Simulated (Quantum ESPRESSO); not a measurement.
Output of a Quantum ESPRESSO run (abridged):

```
     Message from routine setup:
     using ibrav=0 with symmetry is DISCOURAGED, use correct ibrav instead
     G-vector sticks info
     --------------------
     sticks:   dense  smooth     PW     G-vecs:    dense   smooth      PW
     Sum         913     451    139               262513    92435   15487

     bravais-lattice index     =            0
     lattice parameter (alat)  =       6.4220  a.u.
     unit-cell volume          =    2713.1242 (a.u.)^3
     number of atoms/cell      =           12
     number of atomic types    =            5
     number of electrons       =       104.00
     number of Kohn-Sham states=           62
     kinetic-energy cutoff     =      40.0000  Ry
     charge density cutoff     =     320.0000  Ry
     scf convergence threshold =      1.0E-10
     mixing beta               =       0.7000
     number of iterations used =            8  plain     mixing
     Exchange-correlation= SLA  PW   PSX  PSC
                           (   1   4  10   8   0   0   0)

     crystal axes: (cart. coord. in units of alat)
               a(1) = (   1.000000   0.000000   0.000000 )
               a(2) = (  -0.500000   0.866025   0.000000 )
               a(3) = (   0.000000   0.000000  11.828313 )

     reciprocal axes: (cart. coord. in units 2 pi/alat)
               b(1) = (  1.000000  0.577350 -0.000000 )
               b(2) = (  0.000000  1.154701  0.000000 )
               b(3) = (  0.000000 -0.000000  0.084543 )

     ./te_pbesol_v1.uspp.F.UPF
     Pseudo is Ultrasoft + core correction, Zval =  6.0
     Using radial grid of  891 points,  5 beta functions with:
     Q(r) pseudized with  6 coefficients,  rinner =    1.800   1.800   1.800
                                                       1.800   1.800

     ./mo_pbesol_v1.uspp.F.UPF
     Pseudo is Ultrasoft + core correction, Zval = 14.0
     Using radial grid of  889 points,  6 beta functions with:
   [... lines left out ...]
                       cart. coord. in units 2pi/alat
        k(    1) = (   0.0000000   0.0000000   0.0000000), wk =   0.0246914
        k(    2) = (   0.0000000   0.1283001   0.0000000), wk =   0.1481481
        k(    3) = (   0.0000000   0.2566001   0.0000000), wk =   0.1481481
        k(    4) = (   0.0000000   0.3849002   0.0000000), wk =   0.1481481
        k(    5) = (   0.0000000   0.5132002   0.0000000), wk =   0.1481481
        k(    6) = (   0.1111111   0.1924501   0.0000000), wk =   0.1481481
        k(    7) = (   0.1111111   0.3207501   0.0000000), wk =   0.2962963
        k(    8) = (   0.1111111   0.4490502   0.0000000), wk =   0.2962963
        k(    9) = (   0.1111111   0.5773503   0.0000000), wk =   0.1481481
        k(   10) = (   0.2222222   0.3849002   0.0000000), wk =   0.1481481
        k(   11) = (   0.2222222   0.5132002   0.0000000), wk =   0.2962963
        k(   12) = (   0.3333333   0.5773503   0.0000000), wk =   0.0493827

     Dense  grid:   262513 G-vectors     FFT dimensions: (  40,  40, 450)

     Smooth grid:    92435 G-vectors     FFT dimensions: (  25,  25, 320)

     Initial potential from superposition of free atoms

     starting charge     103.8958, renormalised to     104.0000

     negative rho (up, down):  6.481E-02 0.000E+00
     Self-consistent Calculation

     iteration #  1     ecut=    40.00 Ry     beta= 0.70
     Davidson diagonalization with overlap
     ethr =  1.00E-02,  avg # of iterations =  2.1

     negative rho (up, down):  7.297E-02 0.000E+00

     total energy              =    -690.16040459 Ry
     estimated scf accuracy    <     141.88150603 Ry

     iteration #  2     ecut=    40.00 Ry     beta= 0.70
     Davidson diagonalization with overlap
     ethr =  1.00E-02,  avg # of iterations = 30.7

     negative rho (up, down):  7.424E-02 0.000E+00

     total energy              =    -674.87636196 Ry
     estimated scf accuracy    <   23258.15701165 Ry

     iteration #  3     ecut=    40.00 Ry     beta= 0.70
     Davidson diagonalization with overlap
     ethr =  1.00E-02,  avg # of iterations = 18.2

     negative rho (up, down):  6.776E-02 0.000E+00

     total energy              =    -747.44426077 Ry
     estimated scf accuracy    <    5187.87668546 Ry

   [... 60 blocks of this kind left out ...]

     iteration # 64     ecut=    40.00 Ry     beta= 0.70
     Davidson diagonalization with overlap
     ethr =  1.08E-13,  avg # of iterations =  4.8

     negative rho (up, down):  6.795E-02 0.000E+00

     total energy              =    -817.79573543 Ry
     estimated scf accuracy    <          1.4E-10 Ry

     iteration # 65     ecut=    40.00 Ry     beta= 0.70
     Davidson diagonalization with overlap
     ethr =  1.08E-13,  avg # of iterations =  3.0

     negative rho (up, down):  6.795E-02 0.000E+00
     End of self-consistent calculation

          k = 0.0000 0.0000 0.0000 ( 11661 PWs)   bands (ev):

   -68.7181 -56.6308 -56.3978 -55.4891 -33.0057 -32.8245 -32.8245 -30.6657
   -30.6601 -30.6601 -30.5152 -30.4172 -30.4172 -29.7468 -29.4905 -29.4905
    -9.5221  -9.2413  -8.5146  -8.3734  -8.0203  -7.8491  -7.3451  -7.1786
    -1.0416  -0.7691  -0.7215  -0.2336   1.4404   1.4404   2.1063   2.2088
     2.2088   2.5214   2.5214   2.7001   3.0829   3.1589   3.1589   3.3955
     3.6625   3.6625   3.7086   3.7086   4.0297   4.3908   4.5013   4.5013
     4.5535   4.6221   4.6221   4.9144   6.6555   6.6555   7.0408   7.0408
     7.0701   7.0701   7.3365   7.3365   8.6022   8.6023

          k = 0.0000 0.1283 0.0000 ( 11679 PWs)   bands (ev):

   -68.7174 -56.6290 -56.3960 -55.4872 -33.0023 -32.8434 -32.8291 -30.6828
   -30.6653 -30.6615 -30.5106 -30.4396 -30.4224 -29.7422 -29.5124 -29.4956
    -9.3758  -9.1061  -8.4356  -8.1688  -7.8310  -7.7948  -7.1976  -7.0328
    -0.8127  -0.6131  -0.5315  -0.0195   1.1399   1.5881   1.8169   1.9828
     2.0721   2.3067   2.3428   2.3578   2.8204   2.9189   3.1514   3.2872
     3.4753   3.5294   3.8383   3.8726   4.0508   4.2424   4.2574   4.3374
     4.3676   4.4771   4.5971   4.7083   6.5085   6.7106   6.8044   6.8108
     6.8635   6.9262   7.1115   7.3063   7.7628   7.8527

   [... 10 blocks of this kind left out ...]

     the Fermi energy is     5.2565 ev

!    total energy              =    -817.79573543 Ry
     estimated scf accuracy    <          3.4E-11 Ry
     smearing contrib. (-TS)   =      -0.00043934 Ry
     internal energy E=F+TS    =    -817.79529609 Ry

     The total energy is F=E-TS. E is the sum of the following terms:
     one-electron contribution =   -3840.71121507 Ry
     hartree contribution      =    1942.33693325 Ry
     xc contribution           =    -231.65736508 Ry
     ewald contribution        =    1312.23635081 Ry

     convergence has been achieved in  65 iterations

     negative rho (up, down):  6.795E-02 0.000E+00

     Forces acting on atoms (cartesian axes, Ry/au):

     atom    1 type  1   force =     0.00000000    0.00000000   -0.00961041
     atom    2 type  1   force =     0.00000000    0.00000000    0.00811072
     atom    3 type  1   force =     0.00000000    0.00000000   -0.00930022
     atom    4 type  1   force =     0.00000000   -0.00000000    0.00977371
     atom    5 type  2   force =     0.00000000    0.00000000    0.00050012
     atom    6 type  2   force =     0.00000000    0.00000000    0.00103556
     atom    7 type  2   force =     0.00000000    0.00000000   -0.00076295
     atom    8 type  3   force =     0.00000000    0.00000000    0.00050735
     atom    9 type  4   force =     0.00000000    0.00000000   -0.01991726
     atom   10 type  4   force =     0.00000000   -0.00000000    0.01865287
     atom   11 type  5   force =     0.00000000    0.00000000    0.01774053
     atom   12 type  5   force =     0.00000000    0.00000000   -0.01673003

     Total force =     0.041007     Total SCF correction =     0.000028

     negative rho (up, down):  6.795E-02 0.000E+00
          total   stress  (Ry/bohr**3)                   (kbar)     P=      -27.24
  -0.00019091   0.00000000   0.00000000          -28.08        0.00        0.00
   0.00000000  -0.00019091   0.00000000            0.00      -28.08        0.00
   0.00000000   0.00000000  -0.00017371            0.00        0.00      -25.55

   JOB DONE.
```

**Question.** Write an input that gives this output.

**Answer.** Other spellings and defaults could give the same log, and not every line can be read from it. The input that was run (DFT, PBEsol, plane waves, GBRV 1.5 ultrasoft (PBESOL) pseudopotentials):

```fortran
&CONTROL
   calculation = 'scf',
   prefix = 'scf',
   outdir = './tmp',
   pseudo_dir = './',
   tprnfor = .true.,
   tstress = .true.,
/
&SYSTEM
   ibrav = 0,
   nat = 12,
   ntyp = 5,
   ecutwfc = 40,
   ecutrho = 320,
   occupations = 'smearing',
   smearing = 'fermi-dirac',
   degauss = 0.0036749,
/
&ELECTRONS
   conv_thr = 1.0d-10,
/
ATOMIC_SPECIES
Te   127.6000  te_pbesol_v1.uspp.F.UPF
Mo    95.9500  mo_pbesol_v1.uspp.F.UPF
W    183.8400  w_pbesol_v1.2.uspp.F.UPF
Se    78.9710  se_pbesol_v1.uspp.F.UPF
S     32.0600  s_pbesol_v1.4.uspp.F.UPF
CELL_PARAMETERS {angstrom}
   3.398389958     0.000000000     0.000000000
  -1.699194979     2.943092036     0.000000000
   0.000000000     0.000000000    40.197220000
ATOMIC_POSITIONS {crystal}
Te    0.000000000    0.000000000    0.327200000
Te    0.333333333    0.666666667    0.423660000
Te    0.333333333    0.666666667    0.517410000
Te    0.000000000    0.000000000    0.233880000
Mo    0.000000000    0.000000000    0.093910000
Mo    0.333333333    0.666666667    0.280520000
Mo    0.333333333    0.666666667    0.657950000
W     0.000000000    0.000000000    0.470540000
Se    0.000000000    0.000000000    0.699000000
Se    0.000000000    0.000000000    0.616850000
S     0.333333333    0.666666667    0.056510000
S     0.333333333    0.666666667    0.131320000
K_POINTS {automatic}
9 9 1  0 0 0
```

The starting cell comes from a database of computed structures (which also holds hypothetical and non-ambient phases and stackings), without a prior relaxation at this level. Spin polarisation is off.
